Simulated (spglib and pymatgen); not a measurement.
```
CELL_PARAMETERS angstrom
      2.10873    -6.35480     0.00000
      2.10873     6.35480     0.00000
      0.00000     0.00000     5.71964
ATOMIC_POSITIONS crystal
  Sr 0.63123 0.36877 0.75000
  Sr 0.36877 0.63123 0.25000
  Tc 0.09475 0.90525 0.25000
  Tc 0.90525 0.09475 0.75000
  N  0.15356 0.54534 0.75435
  N  0.84644 0.45466 0.25435
  N  0.54534 0.15356 0.24565
  N  0.45466 0.84644 0.74565
  N  0.04415 0.04415 0.00000
  N  0.95585 0.95585 0.50000
```

### Question
Write the same structure as an XYZ file.

### Answer

```xyz
10
Lattice="2.1087 -6.3548 0.0000 2.1087 6.3548 0.0000 0.0000 0.0000 5.7196" Properties=species:S:1:pos:R:3 pbc="T T T"
Sr     2.1087    -1.6679     4.2897
Sr     2.1087     1.6679     1.4299
Tc     2.1087     5.1506     1.4299
Tc     2.1087    -5.1506     4.2897
N      1.4738     2.4897     4.3146
N      2.7437    -2.4897     1.4548
N      1.4738    -2.4897     1.4050
N      2.7437     2.4897     4.2648
N      0.1862     0.0000     0.0000
N      4.0313     0.0000     2.8598
```

The structure is the DFT-relaxed one (GGA, GGA+U or r2SCAN) of Materials Project entry mp-989586. By spglib and pymatgen, symprec 0.01 Å.
